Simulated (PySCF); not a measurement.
Gas-phase reaction: Sn2O2 + 2 CO → 2 SnO2 + 2 C

Computed with PySCF and rigid-rotor harmonic-oscillator thermochemistry at 1 bar. † marks an energy on the PBE0/def2-TZVP geometry and frequencies; other levels use their own. MP2 freezes the core. Open shells (unrestricted): C (multiplicity 3, electronic degeneracy 9); the rest are closed-shell singlets. Spin-orbit splitting is ignored; it lowers the true energy and changes the entropy of C. B3LYP is the form with VWN-RPA correlation. Sn: scalar-relativistic def2 core potential, no spin-orbit coupling. Sn2O2, SnO2: computed as isolated molecules; such fragments, hydroxides, amides, oligomers or adducts are transient or little studied in the gas. MP2 isn't extrapolated to the basis-set limit; its ΔH°(298 K) is 2030.1 kJ in def2-SVP and 1949.2 kJ in def2-TZVPP. The harmonic model lacks anharmonicity and excited electronic states, which grow with temperature; levels with a mode under 35 cm⁻¹ are left out.

| level | ΔE electronic, kJ | ΔH°(298 K), kJ | ΔS°(298 K), J/K | ΔG°(1000 K), kJ |
|---|---|---|---|---|
| B3LYP/def2-TZVP† | 1966 | 1953 | 119 | 1826 |
| HF/def2-TZVP† | 1897 | 1883 | 119 | 1756 |
| M06-2X/def2-TZVP† | 2049 | 2035 | 119 | 1908 |
| MP2/def2-TZVPP† | 1963 | 1949 | 119 | 1822 |
| PBE/def2-SVP | 2032 | 2019 | 119 | 1891 |
| r2SCAN/def2-TZVP† | 1933 | 1920 | 119 | 1793 |
| LDA/def2-TZVP† | 2075 | 2062 | 119 | 1935 |
| ωB97X-V/def2-TZVP† | 2017 | 2004 | 119 | 1877 |
ΔH° is lowest at HF/def2-TZVP† and highest at LDA/def2-TZVP†. No reference value is set beside these.
